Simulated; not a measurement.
DFT, PBE, plane waves, the program's default PAW files: TaSi2, supercell, atoms displaced (from the phase in space group 180, mp-517) (Si12Ta6), 18 atoms. Basis and mesh were picked for this test and aren't claimed converged.

```yaml
cell: 4.77, 9.54, 6.52 Å; 90, 90, 120°
distance_to_the_nearest_atom: 2.50 to 2.57 Å
task: single point
k mesh: 6×4×4
hamiltonian.xc: pbe
kind_of_files: paw
scf.occupations.method: fermi_dirac
scf.occupations.width: 0.05 eV
output.forces: true
binding of workers (--pin): off
k-point pools (--kpoint-pools): 1
memory maximum (--max-ram): 8GiB
accuracy: medium (default)
basis.precision: auto (default)
basis.xc_grid: 2 (default)
scf.eigensolver.kind: auto (default)
scf.mixing.algorithm: auto (default)
scf.mixing.preconditioner: auto (default)
scf.convergence.dr2_threshold: 2.56856e-07 (default)
scf.lower_state_search: light (default)
k-points after symmetry: 52
bands_at_the_start: 81
electrons: 126
plane waves at Γ: 4997
cutoff (eV): 420
FFT grid: 32×64×45
symmetry_operations: 1
```

One run each. The counts of a restarted run leave out the earlier run.

All on 4 threads. Base settings, kept where nothing else is said: earlier_run = none (default) (scf.initial_density.chi_scale, scf.initial_density.normalization, checkpoint.read, checkpoint.density_extrapolation, kpoints.initial_grid not set). The settings tried:
- checkpoint.read = first.ck, earlier_run = first_atom_moved_ang=0.03 orbitals_saved=false
- checkpoint.read = first.ck, earlier_run = first_atom_moved_ang=0 orbitals_saved=true scf.convergence.dr2_threshold=0.001
- checkpoint.read = first.ck, earlier_run = first_atom_moved_ang=0.1 orbitals_saved=false, checkpoint.density_extrapolation = follow_atoms
- checkpoint.read = first.ck, earlier_run = first_atom_moved_ang=0.1 orbitals_saved=false, checkpoint.density_extrapolation = none
- the base settings
- checkpoint.read = first.ck, earlier_run = first_atom_moved_ang=0 orbitals_saved=false scf.convergence.dr2_threshold=0.001
- checkpoint.read = first.ck, earlier_run = first_atom_moved_ang=0 orbitals_saved=false hamiltonian.xc=lda
- checkpoint.read = first.ck, earlier_run = first_atom_moved_ang=0.3 orbitals_saved=false
- scf.initial_density.chi_scale = 0, scf.initial_density.normalization = cell
- kpoints.initial_grid = auto
- checkpoint.read = first.ck, earlier_run = first_atom_moved_ang=0.03 orbitals_saved=true, checkpoint.density_extrapolation = none
- scf.initial_density.chi_scale = 0.1
- checkpoint.read = first.ck, earlier_run = first_atom_moved_ang=0.1 orbitals_saved=false
- checkpoint.read = first.ck, earlier_run = first_atom_moved_ang=0 orbitals_saved=false kpoints.mp_grid.grid=3×2×2

Q: Name the extremes by SCF iterations (all cycles of the run, searches included): fewest, most, and any that don't converge.

A: Fewest SCF iterations (all cycles of the run, searches included), with those close behind: checkpoint.read = first.ck, earlier_run = first_atom_moved_ang=0 orbitals_saved=true scf.convergence.dr2_threshold=0.001 (2); checkpoint.read = first.ck, earlier_run = first_atom_moved_ang=0 orbitals_saved=false scf.convergence.dr2_threshold=0.001 (3); checkpoint.read = first.ck, earlier_run = first_atom_moved_ang=0.03 orbitals_saved=false (5). Most among those that reach the base run's result: kpoints.initial_grid = auto (12). All converged.

```json
[
 {"setting": "checkpoint.read = first.ck, earlier_run = first_atom_moved_ang=0 orbitals_saved=true scf.convergence.dr2_threshold=0.001", "SCF iterations (all cycles of the run, searches included)": "2", "applications of H to a band": "26322", "end": "converged"},
 {"setting": "checkpoint.read = first.ck, earlier_run = first_atom_moved_ang=0 orbitals_saved=false scf.convergence.dr2_threshold=0.001", "SCF iterations (all cycles of the run, searches included)": "3", "applications of H to a band": "59371", "end": "converged"},
 {"setting": "checkpoint.read = first.ck, earlier_run = first_atom_moved_ang=0.03 orbitals_saved=false", "SCF iterations (all cycles of the run, searches included)": "5", "applications of H to a band": "59680", "end": "converged"},
 {"setting": "the base settings", "SCF iterations (all cycles of the run, searches included)": "6", "applications of H to a band": "56997", "end": "converged"},
 {"setting": "checkpoint.read = first.ck, earlier_run = first_atom_moved_ang=0.1 orbitals_saved=false", "SCF iterations (all cycles of the run, searches included)": "6", "applications of H to a band": "61845", "end": "converged"},
 {"setting": "checkpoint.read = first.ck, earlier_run = first_atom_moved_ang=0.1 orbitals_saved=false, checkpoint.density_extrapolation = follow_atoms", "SCF iterations (all cycles of the run, searches included)": "6", "applications of H to a band": "61845", "end": "converged"},
 {"setting": "checkpoint.read = first.ck, earlier_run = first_atom_moved_ang=0 orbitals_saved=false hamiltonian.xc=lda", "SCF iterations (all cycles of the run, searches included)": "6", "applications of H to a band": "63616", "end": "converged"},
 {"setting": "checkpoint.read = first.ck, earlier_run = first_atom_moved_ang=0 orbitals_saved=false kpoints.mp_grid.grid=3×2×2", "SCF iterations (all cycles of the run, searches included)": "6", "applications of H to a band": "61928", "end": "converged"},
 {"setting": "scf.initial_density.chi_scale = 0, scf.initial_density.normalization = cell", "SCF iterations (all cycles of the run, searches included)": "7", "applications of H to a band": "65717", "end": "converged"},
 {"setting": "checkpoint.read = first.ck, earlier_run = first_atom_moved_ang=0.3 orbitals_saved=false", "SCF iterations (all cycles of the run, searches included)": "7", "applications of H to a band": "66821", "end": "converged"},
 {"setting": "checkpoint.read = first.ck, earlier_run = first_atom_moved_ang=0.03 orbitals_saved=true, checkpoint.density_extrapolation = none", "SCF iterations (all cycles of the run, searches included)": "7", "applications of H to a band": "56979", "end": "converged"},
 {"setting": "scf.initial_density.chi_scale = 0.1", "SCF iterations (all cycles of the run, searches included)": "8", "applications of H to a band": "65778", "end": "converged"},
 {"setting": "checkpoint.read = first.ck, earlier_run = first_atom_moved_ang=0.1 orbitals_saved=false, checkpoint.density_extrapolation = none", "SCF iterations (all cycles of the run, searches included)": "8", "applications of H to a band": "72258", "end": "converged"},
 {"setting": "kpoints.initial_grid = auto", "SCF iterations (all cycles of the run, searches included)": "12", "applications of H to a band": "69866", "end": "converged"}
]
```

Keys are those of the program.
